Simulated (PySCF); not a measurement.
Gas-phase reaction: InI + 2 HI → InI₃ + H₂

Method: PySCF energies plus ideal-gas RRHO corrections (1 bar). † marks an energy on the PBE0/def2-TZVP geometry and frequencies; other levels use their own. MP2 and CCSD(T) freeze the core. All species are closed-shell singlets. B3LYP is the form with VWN-RPA correlation. I, In: scalar-relativistic def2 core potential, no spin-orbit coupling. MP2 isn't extrapolated to the basis-set limit. CCSD(T) isn't extrapolated to the basis-set limit.

| level | ΔH°(298 K), kJ |
|---|---|
| B3LYP/def2-TZVP† | ___ |
| CCSD(T)/def2-TZVPP† | -174 |
| HF/def2-TZVP† | ___ |
| M06-2X/def2-TZVP† | ___ |
| MP2/def2-SVP† | -206 |
| PBE/def2-SVP | -151 |
| PBE0/def2-QZVP† | -174 |
| PBE0/def2-TZVP | -175 |
| r2SCAN/def2-TZVP† | ___ |
| ωB97M-V/def2-TZVP† | -183 |
| ωB97X-V/def2-TZVP† | -190 |

Fill in the missing entries.


- B3LYP/def2-TZVP†, ΔH°(298 K), kJ: -143
- HF/def2-TZVP†, ΔH°(298 K), kJ: -174
- M06-2X/def2-TZVP†, ΔH°(298 K), kJ: -208
- r2SCAN/def2-TZVP†, ΔH°(298 K), kJ: -190
